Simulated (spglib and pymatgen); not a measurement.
# K2SnS3 in P-1

```cif
data_K4S6Sn2
_chemical_formula_sum 'K4 Sn2 S6'
_space_group_name_H-M_alt 'P-1'
_space_group_IT_number 2
_space_group_name_Hall '-P 1'
_cell_length_a 6.77196
_cell_length_b 7.48520
_cell_length_c 8.26017
_cell_angle_alpha 75.602
_cell_angle_beta 73.062
_cell_angle_gamma 66.945
loop_
_atom_site_label
_atom_site_type_symbol
_atom_site_symmetry_multiplicity
_atom_site_Wyckoff_symbol
_atom_site_fract_x
_atom_site_fract_y
_atom_site_fract_z
_atom_site_occupancy
K1 K 2 i 0.14874 0.46074 0.19307 1
K2 K 2 i 0.58886 0.20838 0.62491 1
Sn1 Sn 2 i 0.85363 0.06488 0.19375 1
S1 S 2 i 0.13423 0.18211 0.56714 1
S2 S 2 i 0.65518 0.39563 0.22011 1
S3 S 2 i 0.22696 0.04682 0.03160 1
```

**Question.** Decompose the zone-centre vibrations into irreducible representations and say which are IR or Raman active.

**Answer.** Point group -1, 12 atoms in the primitive cell, 36 modes. Γ = 18Ag + 18Au. Acoustic: 3Au. IR active: 15Au. Raman active: 18Ag. Silent: none. (Labels as in phonopy's character tables, standard setting.)

The structure is the DFT-relaxed one (GGA, GGA+U or r2SCAN) of Materials Project entry mp-1120733. By spglib and pymatgen, symprec 0.01 Å.
